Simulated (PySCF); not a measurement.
Gas-phase reaction: 2 SrCl₂ + F₂ = 2 SrF + 4 Cl

Method: PySCF energies (xtb for GFN2) plus ideal-gas RRHO corrections (1 bar). Table values come from the NASA 1993 polynomials. † marks an energy on the PBE0/def2-TZVP geometry and frequencies; other levels use their own. MP2 freezes the core. Open shells (unrestricted): SrF (multiplicity 2), Cl (multiplicity 2, electronic degeneracy 6); the rest are closed-shell singlets. GFN2 has no spin-polarisation term. Spin-orbit splitting is ignored; it lowers the true energy and changes the entropy of Cl. Sr: scalar-relativistic def2 core potential, no spin-orbit coupling. MP2 isn't extrapolated to the basis-set limit; its ΔH°(298 K) is 778.5 kJ in def2-SVP and 837.5 kJ in def2-TZVPP. The harmonic model lacks anharmonicity and excited electronic states, which grow with temperature; levels with a mode under 35 cm⁻¹ are left out. Soft modes under 120 cm⁻¹ make the harmonic entropy rough for SrCl₂. The table's entry may be an old estimate for SrCl₂, SrF (not checked at source).

```
level            ΔH°(298 K), kJ  minus table  ΔG°(1600 K), kJ
---------------  --------------  -----------  ---------------
table                     842.5            -            335.7
GFN2-xTB                  487.9       -354.6            -21.1
HF/def2-TZVP†             502.5       -340.0            -26.3
MP2/def2-SVP†             778.5        -64.0            249.7
PBE/def2-SVP              922.0         79.5            389.5
PBE/def2-TZVP†            870.0         27.5            341.1
PBE0/def2-QZVP†           853.3         10.8            324.5
```
